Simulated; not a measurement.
Starting geometry of a relaxation: [C7]+, start arrangement: centred hexagon.

```xyz
7

C      0.0000     0.0000     0.0000
C      1.5787     0.0000     0.0000
C      0.7893     1.3672     0.0000
C     -0.7893     1.3672     0.0000
C     -1.5787     0.0000     0.0000
C     -0.7893    -1.3672     0.0000
C      0.7893    -1.3672     0.0000
```
Charge +1, spin multiplicity 2.

Q: Describe the outcome of relaxing it with PBE0-D3(BJ)/def2-TZVP, unrestricted.

A: After 39 energy evaluations the energy has fallen by 205.9 kcal/mol and the atoms rearrange to a network that is planar, 7 bonds (7 C with 2 neighbours). Against the start: No longer counted as bonds: C1–C2 (1.58 → 2.90 Å), C1–C3 (1.58 → 2.84 Å), C1–C4 (1.58 → 2.05 Å), C1–C7 (1.58 → 2.08 Å), C5–C6 (1.58 → 2.52 Å). The end point (Cs): very flat minimum (lowest mode 17 cm⁻¹; its symmetry is not resolved).

Final geometry:
```xyz
7

C     -1.1677    -0.6878     0.0004
C      1.6095     0.1422    -0.0004
C      0.8651     1.2961    -0.0006
C     -0.4283     1.2294    -0.0003
C     -1.5422     0.5597     0.0002
C     -0.2319    -1.5880     0.0006
C      0.8955    -0.9517     0.0001
```

At the end point <S²> = 0.81. The multiplicity was held at 2; other spin states were not compared, and one may lie lower. Bonds are judged by distance (1.2 times the sum of covalent radii, 1.32 for bridging hydrogen, 1.5 where pieces are held stiffly; atoms across a flat four-ring of two O, N, S or halogen bridges, and doubly bridged s-block atoms, are not joined).
